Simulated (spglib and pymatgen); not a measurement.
ErNiAs in P6₃/mmc

```cif
data_As4Er4Ni4
_chemical_formula_sum 'Er4 Ni4 As4'
_space_group_name_H-M_alt 'P63/mmc'
_space_group_IT_number 194
_space_group_name_Hall '-P 6c 2c'
_cell_length_a 4.01062
_cell_length_b 4.01062
_cell_length_c 15.11552
_cell_angle_alpha 90.000
_cell_angle_beta 90.000
_cell_angle_gamma 120.000
loop_
_atom_site_label
_atom_site_type_symbol
_atom_site_symmetry_multiplicity
_atom_site_Wyckoff_symbol
_atom_site_fract_x
_atom_site_fract_y
_atom_site_fract_z
_atom_site_occupancy
Er1 Er 2 b 0.00000 0.00000 0.25000 1
Er2 Er 2 a 0.00000 0.00000 0.00000 1
Ni1 Ni 4 f 0.33333 0.66667 0.13560 1
As1 As 4 f 0.66667 0.33333 0.12022 1
```

### Question
Describe the stacking of atomic layers parallel to (110) and the surface mesh of an ideal cut.

### Answer
Surface mesh 6.947 Å × 15.116 Å, angle 90.0°, area 105.00 Å². The stacking repeats (up to a lateral shift) every 2.005 Å. Layers (atoms within 0.1 Å grouped), per mesh:

```json
[
 {"layer": "1", "height (Å)": "0.00", "atoms": "Er4 As4 Ni4", "gap to next (Å)": "2.01"}
]
```

Coordinates from mp-1212933 of the Materials Project (computed, not measured). Analysis: spglib and pymatgen, 0.01 Å.
